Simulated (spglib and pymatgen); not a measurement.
# Tm₂Sn₂O₇: a form to analyse

```cif
data_O56Sn16Tm16
_chemical_formula_sum 'Tm16 Sn16 O56'
_space_group_name_H-M_alt 'Fd-3m :1'
_space_group_IT_number 227
_space_group_name_Hall 'F 4d 2 3 -1d'
_cell_length_a 10.30968
_cell_length_b 10.30968
_cell_length_c 10.30968
_cell_angle_alpha 90.000
_cell_angle_beta 90.000
_cell_angle_gamma 90.000
loop_
_atom_site_label
_atom_site_type_symbol
_atom_site_symmetry_multiplicity
_atom_site_Wyckoff_symbol
_atom_site_fract_x
_atom_site_fract_y
_atom_site_fract_z
_atom_site_occupancy
Tm1 Tm 16 d 0.62500 0.62500 0.62500 1
Sn1 Sn 16 c 0.12500 0.12500 0.12500 1
O1 O 8 b 0.50000 0.50000 0.50000 1
O2 O 48 f 0.00000 0.00000 0.21548 1
```

**Question.** Treat the ions as point charges Tm +3, Sn +4, O -2: what are the Madelung potentials and the lattice sum per formula unit?

**Answer.** Ewald energy -428.32 eV per Tm2Sn2O7 (-41326 kJ/mol). Potentials: Tm (16d) -32.17 V, Sn (16c) -42.43 V, O (8b) 21.18 V, O (48f) 23.48 V (zero of potential: the cell average). This is the point-charge term alone, without repulsion, polarisation or covalency.

Structure: Materials Project mp-3334, relaxed with DFT. Analysis: spglib and pymatgen, 0.01 Å.
